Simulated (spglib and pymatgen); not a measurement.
# Li₂TiGeO₅ structure problem

The cell below is in an arbitrary setting: basis, origin, orientation and order of atoms are not standard.

```cif
data_Ge2Li4O10Ti2
_chemical_formula_sum 'Ge2 Li4 O10 Ti2'
_space_group_name_H-M_alt 'P 1'
_space_group_IT_number 1
_cell_length_a 8.06670
_cell_length_b 6.65930
_cell_length_c 9.41767
_cell_angle_alpha 135.000
_cell_angle_beta 125.714
_cell_angle_gamma 34.358
loop_
_space_group_symop_operation_xyz
  'x, y, z'
loop_
_atom_site_label
_atom_site_type_symbol
_atom_site_fract_x
_atom_site_fract_y
_atom_site_fract_z
_atom_site_occupancy
Ge1 Ge 0.43186 0.37532 0.79733 1
Ge2 Ge 0.43186 0.37532 0.29733 1
Li1 Li 0.93186 0.87532 0.04733 1
Li2 Li 0.93186 0.37532 0.04733 1
Li3 Li 0.93186 0.87532 0.54733 1
Li4 Li 0.93186 0.37532 0.54733 1
O1 O 0.20036 0.39325 0.58376 1
O2 O 0.20036 0.39325 0.29733 1
O3 O 0.66336 0.93025 0.79733 1
O4 O 0.66336 0.93025 0.08376 1
O5 O 0.70447 0.60271 0.29733 1
O6 O 0.20036 0.82039 0.01090 1
O7 O 0.20036 0.82039 0.29733 1
O8 O 0.15925 0.14793 0.79733 1
O9 O 0.66336 0.35739 0.79733 1
O10 O 0.66336 0.35739 0.51090 1
Ti1 Ti 0.32750 0.97968 0.29733 1
Ti2 Ti 0.53622 0.77096 0.79733 1
```

Determine the space group and list the independent atoms.

Tetragonal, point group 4/mmm, Pearson symbol tP18; the primitive cell holds 18 atoms. Sites, in one of the equivalent choices of origin:

Space group P4/nmm, origin choice 1 (No. 129); a = b = 6.659 Å, c = 4.553 Å, α = β = γ = 90.00°

```tsv
atom	site	symmetry	x	y	z
Li	4e	..2/m	0.2500	0.2500	0.5000
Ti	2c	4mm	0.0000	0.5000	0.1044
Ge	2a	-4m2	0.0000	0.0000	0.0000
O	8i	.m.	0.0000	0.2136	0.2315
O	2c	4mm	0.5000	0.0000	0.2726
```

Coordinates from mp-13182 of the Materials Project (computed, not measured). By spglib and pymatgen, symprec 0.01 Å.
